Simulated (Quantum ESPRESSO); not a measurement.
## Electric field gradients in CsRb$_{2}$SbCl$_{6}$

```
CELL_PARAMETERS angstrom
      0.00000     5.91512     5.91512
      5.91512     0.00000     5.91512
      5.91512     5.91512     0.00000
ATOMIC_POSITIONS crystal
  Cs 0.50000 0.50000 0.50000
  Rb 0.75000 0.75000 0.75000
  Rb 0.25000 0.25000 0.25000
  Sb 0.00000 0.00000 0.00000
  Cl 0.77491 0.22509 0.22509
  Cl 0.22509 0.77491 0.77491
  Cl 0.22509 0.77491 0.22509
  Cl 0.77491 0.22509 0.77491
  Cl 0.22509 0.22509 0.77491
  Cl 0.77491 0.77491 0.22509
```
Geometry: a computed entry of the Materials Project; it was not checked against measured cells. It is CsRb2SbCl6 in Fm-3m; whether this form has been observed was not checked. Stability against distortions was not tested.

Convention: |Vzz| is the largest principal value, η_Q = (Vxx − Vyy)/Vzz, |C_Q| = |eQVzz/h|. Cores are frozen. Against all-electron runs on small test molecules, this scheme's |Vzz| missed by −3 to −9 % on Cl.

Quadrupole moments taken as inputs (sizes, barn, from the tables of PySCF and pymatgen): ¹³³Cs 0.00343, ⁸⁵Rb 0.276, ¹²¹Sb 0.543, ³⁵Cl 0.0817.

What do the calculations give at each independent site (field gradients by the PAW reconstruction of the field gradient on a scalar-relativistic PBE ground state (a modified build of Quantum ESPRESSO, JTH datasets), 25 Ha, k-mesh 4×4×4 through Γ)?


```
site                          site symmetry  Vzz (a.u.)   η_Q  ∣C_Q∣ (MHz)
----------------------------  -------------  ----------  ----  -----------
Cs (atom 1)                            m-3m           0     –    0 (¹³³Cs)
Rb (atoms 2, 3)                        -43m           0     –     0 (⁸⁵Rb)
Sb (atom 4)                            m-3m           0     –    0 (¹²¹Sb)
Cl (atoms 5, 6, 7, 8, 9, 10)            4mm       0.940  0.00  18.0 (³⁵Cl)
```
